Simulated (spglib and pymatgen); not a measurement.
Simulated powder pattern, Cu Kα1, λ = 1.54056 Å (kinematic, ideal powder, no thermal factors, no anomalous dispersion; the 14 strongest lines at most, above 1 %, up to 2θ = 90°):

```
2θ (°)  I/Imax (%)
------  ----------
10.12           70
15.99           50
20.31           48
21.53           25
26.17           16
29.93           41
30.60           20
36.45          100
37.00           47
51.84           31
52.26           15
52.73           13
53.98           24
66.16           16
```

To which candidate does the pattern belong?
(A) Nb(SBr)2, P-1 (No. 2), a = 6.6230 Å, b = 6.6285 Å, c = 7.5577 Å, α = 89.95°, β = 67.90°, γ = 60.46°
(B) Cs(NbS2)2, Pnnm (No. 58), a = 5.8386 Å, b = 17.4754 Å, c = 3.4692 Å, α = β = γ = 90.00°
(C) CsBS2, Immm (No. 71), a = 4.5592 Å, b = 6.1879 Å, c = 17.8445 Å, α = β = γ = 90.00°
(D) CsLaS2, R-3m, hexagonal axes (No. 166), a = b = 4.3320 Å, c = 24.3019 Å, α = β = 90.00°, γ = 120.00°

B, Cs(NbS2)2, Pnnm (No. 58), a = 5.8386 Å, b = 17.4754 Å, c = 3.4692 Å, α = β = γ = 90.00°

Other candidates: CsBS2, DFT-relaxed, Materials Project mp-1228848; CsLaS2, DFT-relaxed, Materials Project mp-561586; Nb(SBr)2, DFT-relaxed, Materials Project mp-1079487.

Structure: Materials Project mp-1229211, relaxed with DFT. By spglib and pymatgen, symprec 0.01 Å.
